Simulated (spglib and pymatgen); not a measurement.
A powder of Sm(MnGe)₂ is tetragonal.

Simulated powder pattern, Cu Kα, λ = 1.54184 Å (kinematic, ideal powder, no thermal factors, no anomalous dispersion; the 18 strongest lines at most, above 1 %, up to 2θ = 90°):

| 2θ (°) | I/Imax (%) |
|---|---|
| 16.00 | 5.8 |
| 30.58 | 30 |
| 32.51 | 79 |
| 34.70 | 100 |
| 43.80 | 55 |
| 45.09 | 6.5 |
| 46.49 | 45 |
| 55.59 | 34 |
| 59.17 | 9.8 |
| 63.67 | 17 |
| 65.78 | 31 |
| 67.64 | 6.3 |
| 72.27 | 5.6 |
| 73.33 | 7.3 |
| 74.59 | 20 |
| 82.41 | 8.3 |
| 84.13 | 14 |
| 89.50 | 9.1 |

### Question
Index the lines and give the lattice centring and cell parameters.

### Answer
Centring I, a = b = 4.1339 Å, c = 11.0814 Å, α = β = γ = 90.00°. Lines: 16.00° (002), 30.58° (110), 32.51° (103), 34.70° (112), 43.80° (200), 45.09° (114), 46.49° (105), 55.59° (213), 59.17° (116), 63.67° (220), 65.78° (215), 67.64° (008), 72.27° (310), 73.33° (303), 74.59° (312), 82.41° (305), 84.13° (208), 89.50° (323). The structure behind the pattern has space group I4/mmm (No. 139); the lines alone need not fix it.

Structure: Materials Project mp-20646, relaxed with DFT. (spglib and pymatgen; tolerance 0.01 Å.)
